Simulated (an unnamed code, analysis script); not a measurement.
# MnAs: how near to magnetism

Wanted: E(M), the field that holds each moment, and the spin susceptibility of MnAs.

Calculated with the unnamed code; PBEsol, PAW set soft_1 (files made for PBE).

The experiments to compare with:

“Tunable Second-Order Structural Transition in As-Deficient MnAs” (2024, arxiv:2408.07781) quotes from earlier work for MnAs, hexagonal NiAs-type (stoichiometric single crystal from earlier work, 0 K): moment (saturation moment per Mn at 0 K, earlier single crystal) 3.4 ± 0.03 μB [literature value quoted from ref. [15]; 0 K value is necessarily extrapolated].

Report form: the programs' logs are mostly left out.

The database entry behind the starting cell differs from later determinations by our own check (0.1 to 0.3 % short, probably kX units), so it need not match the best structure at ambient conditions.

### 1. The structure

It takes space group P6_3/mmc (No. 194, hexagonal). Conventional cell: a = 3.710 Å, b = 3.710 Å, c = 5.691 Å, α = 90.00°, β = 90.00°, γ = 120.00°. Mn has 6 As at 2.57 Å and 2 Mn at 2.85 Å nearest. As has 6 Mn at 2.57 Å nearest. Farther neighbours are not listed.

The cell of this run holds 4 atoms, 2 of them with a starting moment; values «a cell» refer to the cell of the run in question.

### 2. Starting state

The work starts on two spin channels, which tell the size of the moments.

Input file input.yaml:

```yaml
crystal:
  lattice:
    - [3.71, 0.0, 0.0]
    - [-1.855, 3.212954248, 0.0]
    - [0.0, 0.0, 5.691]
  atoms:
    - { symbol: Mn, position: [0.0, 0.0, 0.0], spin: 3.5 }
    - { symbol: Mn, position: [0.0, 0.0, 0.5], spin: 3.5 }
    - { symbol: As, position: [0.3333333333, 0.6666666667, 0.25] }
    - { symbol: As, position: [0.6666666667, 0.3333333333, 0.75] }
magnetization:
  spin_polarized: true
kpoints:
  mp_grid: { grid: [10, 10, 6] }
hamiltonian:
  xc: pbesol
  pseudopotentials: { kind: paw, paw: { folder: soft_1 }, xc_functional: pbe }
scf:
  occupations: { method: fermi_dirac, width: 0.05 }
  max_iter: 120
  convergence: { dr2_threshold: 1.0e-08 }
  lower_state_search: "off"
output:
  write_density: true
  write_potential: true
  elf: true
  volumetric_format: npy
```

On the command line:

```
dft run input.yaml --threads 1 --pin off --max-ram 2560MiB --backend cpu --events-out ev --progress --plain --runs-dir out
```

Elapsed: 24 s, on 1 thread of Intel Xeon at 2.70GHz, shared host; peak memory 0.49 GiB.

Spin moment in the atom's sphere by atom:

```tsv
atom	spin moment in the atom's sphere (μB)
Mn1	3.11
Mn2	3.11
As3	-0.12
As4	-0.12
```

Tables count atoms from 1; parts of the log count from 0.

The run ends ferromagnetic on the main sites, with smaller opposed moments on others, with a net moment of 6.21 μB a cell. Only this order was typed.

Spin density in the ac plane at fractional y = 0.000, with atoms of Mn within 0.2 Å of it.

Ten even steps from '_' (0.0 e/Å³) to '@' (6.1 e/Å³), each cell a mean:
```
**==..__________________::++
::..______________________..
____________________________
____________________________
____________________________
____________________________
____________________________
____________________________
--::____________________..::
%%++..__________________::++
@@++..__________________::**
==::..__________________..--
..________________________..
____________________________
____________________________
____________________________
____________________________
____________________________
....______________________..
++--..__________________..==
@@**::__________________::##
```
Columns run along a (3.7 Å), rows up along c (5.7 Å). Atoms in or near the plane, at fractional coordinates: Mn at (0.00, 0.00), Mn at (0.00, 0.50).

Valence density in the ac plane at fractional y = 0.000, with atoms of Mn within 0.2 Å of it. It is the smooth field of the valence electrons, not physical close to the nuclei.

Ten steps, logarithmic in the rise over the least value, from '_' (0 e/Å³) to '@' (27 e/Å³), each cell a mean:
```
@@%%++::____________..--**%%
##**==..______________::==**
----..________________..::--
....______________________..
____________......__________
____________......__________
....____________________....
==--::..______________..::--
##**==..______________::++##
@@%%**::____________..--**%%
@@%%**::____________..==##@@
%%##++::______________--++##
++==--..______________..--++
::....__________________....
____________......__________
____________......__________
..____________..____________
::::..__________________..::
**++--..______________..==++
%%##++::______________--**%%
@@%%**::____________..==##@@
```
Columns run along a (3.7 Å), rows up along c (5.7 Å). Atoms in or near the plane, at fractional coordinates: Mn at (0.00, 0.00), Mn at (0.00, 0.50).

ELF in the ac plane at fractional y = 0.000, with atoms of Mn within 0.2 Å of it. It is the smooth field of the valence electrons, not physical close to the nuclei.

Ten even steps from '0' (0.16) to '9' (0.79), each cell a mean:
```
97410112100158
64200233320025
21003555542001
00035666664200
11246666665321
11246666665321
00024666654100
32002455542002
75200233310036
98410011100258
98510011100268
76300122210146
43101344431013
00014566653100
01135666665310
11246666665421
00135666665210
10013566653001
53101344430024
87400122210147
98510011100269
```
Columns run along a (3.7 Å), rows up along c (5.7 Å). Atoms in or near the plane, at fractional coordinates: Mn at (0.00, 0.00), Mn at (0.00, 0.50).

### 3. Denser mesh

Levels at the Fermi energy are partly filled, so moments and energy differences can hang on the k-mesh, and the state is solved again on a denser one.

input.yaml, the sections that differ from step 2:

```yaml
crystal:
  lattice:
    - [3.71, 0.0, 0.0]
    - [-1.855, 3.212954248, 0.0]
    - [0.0, 0.0, 5.691]
  atoms:
    - { symbol: Mn, position: [0.0, 0.0, 0.0], spin: 3.11 }
    - { symbol: Mn, position: [0.0, 0.0, 0.5], spin: 3.11 }
    - { symbol: As, position: [0.3333333333, 0.6666666667, 0.25] }
    - { symbol: As, position: [0.6666666667, 0.3333333333, 0.75] }
kpoints:
  mp_grid: { grid: [12, 12, 7] }
basis:
  ecutwfc: 420.0
checkpoint:
  read: start
  write: ck
  compress: false
  write_wavefunctions: false
  write_every: 100000
# magnetization, hamiltonian, scf: as in step 2
# output: removed
```

On the command line:

```
dft run input.yaml --threads 2 --pin off --max-ram 5120MiB --backend cpu --events-out ev --progress --plain --runs-dir out
```

It took 13 s on 2 threads; peak memory 0.55 GiB; 23 s of CPU time.

Spin moment in the atom's sphere by atom:

```tsv
atom	spin moment in the atom's sphere (μB)
Mn1	3.11
Mn2	3.11
As3	-0.12
As4	-0.12
```

The run ends ferromagnetic on the main sites, with smaller opposed moments on others, with a net moment of 6.20 μB a cell, against 6.21 μB on the first mesh.

### 4. Without spin

The state without spin is the zero of E(M).

input.yaml, the sections that differ from step 3:

```yaml
crystal:
  lattice:
    - [3.71, 0.0, 0.0]
    - [-1.855, 3.212954248, 0.0]
    - [0.0, 0.0, 5.691]
  atoms:
    - { symbol: Mn, position: [0.0, 0.0, 0.0] }
    - { symbol: Mn, position: [0.0, 0.0, 0.5] }
    - { symbol: As, position: [0.3333333333, 0.6666666667, 0.25] }
    - { symbol: As, position: [0.6666666667, 0.3333333333, 0.75] }
scf:
  occupations: { method: fermi_dirac, width: 0.05 }
  max_iter: 120
  convergence: { dr2_threshold: 1.0e-08 }
# kpoints, hamiltonian, basis: as in step 3
# magnetization: removed
# checkpoint: removed
```

On the command line:

```
dft run input.yaml --threads 1 --pin off --max-ram 2560MiB --backend cpu --events-out ev --progress --plain --runs-dir out
```

Wall time 13 s (1 thread); peak memory 0.43 GiB.

The free collinear run lies 1502 meV below it.

### 5. Without spin, levels printed

input.yaml: that of step 4 with these lines changed.

```diff
@@ -21 +21,3 @@
   ecutwfc: 420.0
+output:
+  eigenvalues: true
```

The job ended after 13 s (1 thread; peak memory 0.43 GiB).

### 6. Total moment fixed at 0.896 μB

Two Fermi levels, one a spin, hold the total moment exactly, which reaches states that a free run would leave.

input.yaml, the sections that differ from step 5:

```yaml
crystal:
  lattice:
    - [3.71, 0.0, 0.0]
    - [-1.855, 3.212954248, 0.0]
    - [0.0, 0.0, 5.691]
  atoms:
    - { symbol: Mn, position: [0.0, 0.0, 0.0], spin: 0.448 }
    - { symbol: Mn, position: [0.0, 0.0, 0.5], spin: 0.448 }
    - { symbol: As, position: [0.3333333333, 0.6666666667, 0.25] }
    - { symbol: As, position: [0.6666666667, 0.3333333333, 0.75] }
magnetization:
  spin_polarized: true
  initial_magnetization: 0.896
  spin_locking: { lock_magnetization: hard }
scf:
  occupations: { method: fermi_dirac, width: 0.05 }
  max_iter: 120
  convergence: { dr2_threshold: 1.0e-08 }
  lower_state_search: "off"
# kpoints, hamiltonian, basis: as in step 5
# output: removed
```

Wall time 35 s (1 thread); peak memory 0.52 GiB.

The energy is -82.4 meV from the state without spin, and the largest site carries 0.512 μB.

### 7. Total moment fixed at 1.792 μB

input.yaml, the sections that differ from step 6:

```yaml
crystal:
  lattice:
    - [3.71, 0.0, 0.0]
    - [-1.855, 3.212954248, 0.0]
    - [0.0, 0.0, 5.691]
  atoms:
    - { symbol: Mn, position: [0.0, 0.0, 0.0], spin: 0.896 }
    - { symbol: Mn, position: [0.0, 0.0, 0.5], spin: 0.896 }
    - { symbol: As, position: [0.3333333333, 0.6666666667, 0.25] }
    - { symbol: As, position: [0.6666666667, 0.3333333333, 0.75] }
magnetization:
  spin_polarized: true
  initial_magnetization: 1.792
  spin_locking: { lock_magnetization: hard }
# kpoints, hamiltonian, scf, basis: as in step 6
```

The job ended after 30 s (1 thread; peak memory 0.53 GiB).

The energy is -300 meV from the state without spin, and the largest site carries 1.01 μB.

### 8. Total moment fixed at 4.479 μB

input.yaml, the sections that differ from step 7:

```yaml
crystal:
  lattice:
    - [3.71, 0.0, 0.0]
    - [-1.855, 3.212954248, 0.0]
    - [0.0, 0.0, 5.691]
  atoms:
    - { symbol: Mn, position: [0.0, 0.0, 0.0], spin: 2.2395 }
    - { symbol: Mn, position: [0.0, 0.0, 0.5], spin: 2.2395 }
    - { symbol: As, position: [0.3333333333, 0.6666666667, 0.25] }
    - { symbol: As, position: [0.6666666667, 0.3333333333, 0.75] }
magnetization:
  spin_polarized: true
  initial_magnetization: 4.479
  spin_locking: { lock_magnetization: hard }
# kpoints, hamiltonian, scf, basis: as in step 7
```

Run time: 29 s. Hardware: 1 thread; peak memory 0.53 GiB.

The energy is -1193 meV from the state without spin, and the largest site carries 2.38 μB, while atom no. 3 (As) stands against the total with -0.15 μB.

### 9. Total moment fixed at 8.062 μB

input.yaml, the sections that differ from step 8:

```yaml
crystal:
  lattice:
    - [3.71, 0.0, 0.0]
    - [-1.855, 3.212954248, 0.0]
    - [0.0, 0.0, 5.691]
  atoms:
    - { symbol: Mn, position: [0.0, 0.0, 0.0], spin: 4.031 }
    - { symbol: Mn, position: [0.0, 0.0, 0.5], spin: 4.031 }
    - { symbol: As, position: [0.3333333333, 0.6666666667, 0.25] }
    - { symbol: As, position: [0.6666666667, 0.3333333333, 0.75] }
magnetization:
  spin_polarized: true
  initial_magnetization: 8.062
  spin_locking: { lock_magnetization: hard }
# kpoints, hamiltonian, scf, basis: as in step 8
```

Wall time 30 s (1 thread); peak memory 0.53 GiB.

The energy is -881 meV from the state without spin, and the largest site carries 3.69 μB.

The other 5 runs of this kind were made alike; their results stand in the table below.

### 10. No field, tight threshold

A field gives a second route to the same curve. A thousand tesla shift each spin by 58 meV, and the threshold is tightened so that small induced moments are resolved.

input.yaml, the sections that differ from step 9:

```yaml
crystal:
  lattice:
    - [3.71, 0.0, 0.0]
    - [-1.855, 3.212954248, 0.0]
    - [0.0, 0.0, 5.691]
  atoms:
    - { symbol: Mn, position: [0.0, 0.0, 0.0], spin: 3.11 }
    - { symbol: Mn, position: [0.0, 0.0, 0.5], spin: 3.11 }
    - { symbol: As, position: [0.3333333333, 0.6666666667, 0.25] }
    - { symbol: As, position: [0.6666666667, 0.3333333333, 0.75] }
magnetization:
  spin_polarized: true
scf:
  occupations: { method: fermi_dirac, width: 0.05 }
  max_iter: 120
  convergence: { dr2_threshold: 1.0e-10 }
  lower_state_search: "off"
# kpoints, hamiltonian, basis: as in step 9
```

The job ended after 25 s (1 thread; peak memory 0.54 GiB).

The net moment is 6.20 μB a cell.

### 11. Field of 1500 T

input.yaml: that of step 10 with these lines changed.

```diff
@@ -12,2 +12,3 @@
   spin_polarized: true
+  magnetic_field: 1500.0
 kpoints:
```

Elapsed: 24 s, on 1 thread; peak memory 0.54 GiB.

The net moment is 6.50 μB a cell.

2 more runs differ from these in the same keys alone and are tabled below.

### 12. The curves

The energy less the state without spin by total moment:

```tsv
total moment (μB/cell)	energy less the state without spin (meV/cell)
0.00	0
0.90	-82.4
1.79	-300
2.69	-591
3.58	-901
4.48	-1193
5.38	-1417
6.27	-1501
7.17	-1360
8.06	-881
```

The field that holds a moment is half the difference of the two Fermi levels over μB.

Field that holds the moment against total moment:

```tsv
total moment (μB/cell)	field that holds the moment (T)
0.90	-3066
1.79	-5088
2.69	-5952
3.58	-5846
4.48	-5253
5.38	-3217
6.27	325
7.17	5227
8.06	14065
```

Site moments:

```tsv
total (μB)	Mn no. 1 (μB)	Mn no. 2 (μB)	As no. 3 (μB)	As no. 4 (μB)
0.896	0.5121	0.5121	-0.0485	-0.0485
1.792	1.011	1.011	-0.0916	-0.0916
2.687	1.488	1.488	-0.1241	-0.1241
3.583	1.944	1.944	-0.145	-0.145
4.479	2.376	2.376	-0.1521	-0.1521
5.375	2.782	2.782	-0.1483	-0.1483
6.27	3.135	3.135	-0.1173	-0.1173
7.166	3.435	3.435	-0.0603	-0.0603
8.062	3.685	3.685	0.0227	0.0227
```

The total moment by field:

```tsv
field (T)	total moment (μB/cell)
0	6.20
300	6.26
600	6.33
1500	6.50
```

Three Landau terms miss the curve as a whole or at its small-moment end, and no Stoner analysis is made here.

### 13. Summary of results

| Item | Value |
| --- | --- |
| state of the free run | ferromagnetic |
| net moment of the free run | 6.20 μB |
| energy of the free run from the state without spin | -1502 meV a cell |
| lowest of the fixed moments tried | M = 6.27 μB, -1501 meV |
| dM/dB between 0 and 300 T | 0.211 μB a cell per 1000 T |

At this level the system is magnetic: the free run keeps 3.11 μB on the largest site. No other order was typed. Among the fixed moments, E(M) falls 1501 meV below the state without spin and is lowest near 6.27 μB on this grid. The field acts on spins alone. The 13 fixed-moment and field runs took 5.7 min of wall time, added up. Computed site moments are spin alone, inside a sphere; measured ones hold the orbital part and are lowered by fluctuations. Where the measured value is a saturation moment an atom, the cell's net moment is the closer match: 3.10 μB a magnetic atom. Energies are free energies at a smearing of 0.05 eV, and with partly filled levels differences shift, at times strongly, as the smearing goes to zero. In doubt: the program's search for lower states was switched off, so a lower magnetic state than those reached may exist.

Computed beside measured:

| quantity | measured | PBEsol, PAW set soft_1 (files made for PBE) |
| --- | --- | --- |
| moment (Mn) (μB) | 3.4 | 3.11 (-8.5 %) |

Measured values from arxiv:2408.07781 (2024).

Verdict: The moment is off by -8.5 %. No cell relaxation is part of this session.

[Logs and program files are shortened in this print: banners, set-up blocks, solver, clock and traceback lines can be left out without a mark of their own.]

[Logs are printed without paths, hosts, clocks, repeated set-up lines and the standing remarks that a program may print on its own settings, such as how far it seeks lower states.]

[Hosts, paths, dates, database ids (printed as entryN), source tags and the programs' standing remarks are cut or masked in the printed files.]
